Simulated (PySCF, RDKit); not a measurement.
Complex: PH3 (SMILES P) (first 4 atoms) with CH3NO (SMILES NC=O); geometry from B3LYP-D3(BJ)/def2-TZVP, rigid monomers moved along the line of their centres of mass till P1···H9 is 3.77 Å.
(charge 0, multiplicity 1):
```tsv
atom	x (Å)	y (Å)	z (Å)
P	0.1640	0.5654	-0.2626
H	1.4398	0.9258	-0.7595
H	0.1494	-0.6993	-0.8989
H	-0.5472	1.2184	-1.2984
N	-0.5613	0.5773	4.4507
C	0.2097	-0.2840	5.1536
O	0.1730	-0.4389	6.3546
H	-1.2309	1.1483	4.9407
H	-0.4767	0.6511	3.4484
H	0.9004	-0.8516	4.5023
```

Counterpoise-corrected where a basis set is named; no monomer relaxation. Rows marked so take none. RDKit's UFF carries no charges.

Rows in 3-21G, 6-31G* carry no dispersion term and start afresh at each structure (6-31G* with six Cartesian d functions).

The values were computed with PySCF for 3-21G rows, 6-31G* rows; RDKit for the force fields. Values without a source in brackets are computed.

Task: One of these levels gives -5.6 kJ/mol for the interaction energy. Which?
A. BP86/6-31G* (no counterpoise)
B. HF/3-21G (no counterpoise)
C. UFF

Result: A, BP86/6-31G* (no counterpoise). The others give -1.3 (UFF), -7.6 (HF/3-21G (no counterpoise))
